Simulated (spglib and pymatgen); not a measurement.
# K₂LaI₅: a form to analyse

Space group Pnma (No. 62); a = 14.488 Å, b = 9.961 Å, c = 9.225 Å, α = 90.00°, β = 90.00°, γ = 90.00°

| atom | site | symmetry | x | y | z |
|---|---|---|---|---|---|
| K | 8d | 1 | 0.1732 | 0.0033 | 0.9463 |
| La | 4c | .m. | 0.0065 | 0.2500 | 0.4186 |
| I | 4c | .m. | 0.1837 | 0.2500 | 0.6317 |
| I | 8d | 1 | 0.0791 | 0.5466 | 0.3304 |
| I | 4c | .m. | 0.0068 | 0.2500 | 0.0627 |
| I | 4c | .m. | 0.2903 | 0.2500 | 0.1669 |

Primitive lattice vectors (Å):
```
14.4879   0.0000   0.0000
 0.0000   9.9612   0.0000
 0.0000   0.0000   9.2249
```

Give the reciprocal lattice vectors (with 2π) and the volume of the Brillouin zone.

rows in 1/Å:
```
0.4337  0.0000  0.0000
0.0000  0.6308  0.0000
0.0000  0.0000  0.6811
```

Zone volume 0.1863 Å⁻³.

Reduce the Γ-centred 4×6×6 Monkhorst–Pack mesh by symmetry and time reversal: how many points are left?

48 of 144.

Coordinates from mp-1212017 of the Materials Project (computed, not measured). By spglib and pymatgen, symprec 0.01 Å.
